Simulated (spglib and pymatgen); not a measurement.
Simulated powder pattern, Cu Kα, λ = 1.54184 Å (kinematic, ideal powder, no thermal factors, no anomalous dispersion; the 14 strongest lines at most, above 1 %, up to 2θ = 90°):

```json
[
 {"2θ (°)": "27.87", "I/Imax (%)": "6.8"},
 {"2θ (°)": "29.37", "I/Imax (%)": "4.5"},
 {"2θ (°)": "30.39", "I/Imax (%)": "100"},
 {"2θ (°)": "43.00", "I/Imax (%)": "33"},
 {"2θ (°)": "44.03", "I/Imax (%)": "37"},
 {"2θ (°)": "52.67", "I/Imax (%)": "4.7"},
 {"2θ (°)": "53.81", "I/Imax (%)": "4.8"},
 {"2θ (°)": "54.26", "I/Imax (%)": "3.6"},
 {"2θ (°)": "54.44", "I/Imax (%)": "19"},
 {"2θ (°)": "63.23", "I/Imax (%)": "10"},
 {"2θ (°)": "71.01", "I/Imax (%)": "11"},
 {"2θ (°)": "72.51", "I/Imax (%)": "16"},
 {"2θ (°)": "80.25", "I/Imax (%)": "10"},
 {"2θ (°)": "80.97", "I/Imax (%)": "6.1"}
]
```

### Question
To which candidate does the pattern belong?
A) AlAs, F-43m (No. 216), a = b = c = 5.6758 Å, α = β = γ = 90.00°
B) Sn4As3, R-3m, hexagonal axes (No. 166), a = b = 4.1133 Å, c = 36.4918 Å, α = β = 90.00°, γ = 120.00°
C) SnAs, Fm-3m (No. 225), a = b = c = 5.7537 Å, α = β = γ = 90.00°
D) CoSn, P6/mmm (No. 191), a = b = 5.2460 Å, c = 4.1876 Å, α = β = 90.00°, γ = 120.00°

### Answer
B, Sn4As3, R-3m, hexagonal axes (No. 166), a = b = 4.1133 Å, c = 36.4918 Å, α = β = 90.00°, γ = 120.00°

Other candidates: AlAs, DFT-relaxed, Materials Project mp-2172; CoSn, DFT-relaxed, Materials Project mp-20536; SnAs, DFT-relaxed, Materials Project mp-2182.

Structure: Materials Project mp-12531, relaxed with DFT. Analysis: spglib and pymatgen, 0.01 Å.
